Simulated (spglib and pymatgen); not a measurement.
Space group Pmmn, origin choice 1 (No. 59); a = 5.607 Å, b = 11.470 Å, c = 4.848 Å, α = 90.00°, β = 90.00°, γ = 90.00°

```csv
atom,site,symmetry,x,y,z
Co,4e,m..,0.0000,0.2446,0.5034
Co,4c,-1,0.2500,0.2500,0.0000
Hg,2b,mm2,0.0000,0.5000,0.4256
Hg,2a,mm2,0.0000,0.0000,0.1212
O,8g,1,0.2488,0.1609,0.3328
O,4e,m..,0.5000,0.3368,0.1560
O,4e,m..,0.0000,0.3329,0.1753
```

Q: Generate every atomic position in the conventional cell.

A: 28 atoms, in fractional coordinates:

```csv
atom,x,y,z
Co,0.0000,0.2446,0.5034
Co,0.0000,0.7554,0.5034
Co,0.5000,0.2554,0.4966
Co,0.5000,0.7446,0.4966
Co,0.2500,0.2500,0.0000
Co,0.2500,0.7500,0.0000
Co,0.7500,0.2500,0.0000
Co,0.7500,0.7500,0.0000
Hg,0.0000,0.5000,0.4256
Hg,0.5000,0.0000,0.5744
Hg,0.0000,0.0000,0.1212
Hg,0.5000,0.5000,0.8788
O,0.2488,0.1609,0.3328
O,0.2488,0.8391,0.3328
O,0.2512,0.3391,0.6672
O,0.2512,0.6609,0.6672
O,0.7488,0.3391,0.6672
O,0.7488,0.6609,0.6672
O,0.7512,0.1609,0.3328
O,0.7512,0.8391,0.3328
O,0.0000,0.1632,0.8440
O,0.0000,0.8368,0.8440
O,0.5000,0.3368,0.1560
O,0.5000,0.6632,0.1560
O,0.0000,0.3329,0.1753
O,0.0000,0.6671,0.1753
O,0.5000,0.1671,0.8247
O,0.5000,0.8329,0.8247
```

Structure: Materials Project mp-770995, relaxed with DFT. By spglib and pymatgen, symprec 0.01 Å.
